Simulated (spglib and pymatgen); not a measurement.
Space group P-3m1 (No. 164); a = 6.0453 Å, b = 6.0453 Å, c = 14.9888 Å, α = 90.00°, β = 90.00°, γ = 120.00°

| atom | site | symmetry | x | y | z |
|---|---|---|---|---|---|
| Ba | 2d | 3m. | 0.3333 | 0.6667 | 0.3658 |
| Ba | 2d | 3m. | 0.6667 | 0.3333 | 0.2080 |
| Ba | 2d | 3m. | 0.3333 | 0.6667 | 0.0729 |
| Nb | 2c | 3m. | 0.0000 | 0.0000 | 0.1868 |
| Ir | 1a | -3m. | 0.0000 | 0.0000 | 0.0000 |
| Cl | 2d | 3m. | 0.6667 | 0.3333 | 0.4200 |
| O | 6i | .m. | 0.3080 | 0.1540 | 0.0828 |
| O | 6i | .m. | 0.1623 | 0.3247 | 0.2432 |

**Question.** List the spots of the zero-order Laue zone for the beam along [100].

**Answer.** one of each Friedel pair, out to 0.39 1/Å (kinematic intensities, thin crystal, no double diffraction; above 0.5 % of the strongest):

| hkl | g (1/Å) | d (Å) | I (%) |
|---|---|---|---|
| 001 | 0.067 | 14.989 | 65 |
| 002 | 0.133 | 7.494 | 8.2 |
| 010 | 0.191 | 5.235 | 3.3 |
| 011 | 0.202 | 4.943 | 16 |
| 0 1 -1 | 0.202 | 4.943 | 8.6 |
| 012 | 0.233 | 4.292 | 3.5 |
| 0 1 -2 | 0.233 | 4.292 | 3.3 |
| 004 | 0.267 | 3.747 | 0.6 |
| 013 | 0.277 | 3.614 | 14 |
| 0 1 -3 | 0.277 | 3.614 | 43 |
| 014 | 0.328 | 3.047 | 100 |
| 0 1 -4 | 0.328 | 3.047 | 11 |
| 005 | 0.334 | 2.998 | 42 |
| 020 | 0.382 | 2.618 | 9.8 |
| 0 1 -5 | 0.384 | 2.601 | 8.6 |
| 021 | 0.388 | 2.579 | 4.8 |

Coordinates from mp-558113 of the Materials Project (computed, not measured). By spglib and pymatgen, symprec 0.01 Å.
